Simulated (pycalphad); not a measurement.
All values are pycalphad results on the COST 507 light-alloy database (1999) (1 atm), not direct measurements. The data set is of 1999 and partly superseded. Diffusion is slow at the low end, where real alloys seldom reach equilibrium.

## Al-1.261Ta (wt.%): equilibrium cooling sequence

```json
[
 {"T (K)": "1225.1", "phases above": "liquid", "phases below": "AL3M_D022 + liquid"},
 {"T (K)": "934.0", "phases above": "AL3M_D022 + liquid", "phases below": "AL3M_D022 + fcc"}
]
```

Changes were sought between steps of 75 K, so a narrower field can be missed.

Database names, with the compositions (at.%) that they take in these runs: AL3M_D022: Al 75 Ta 25.
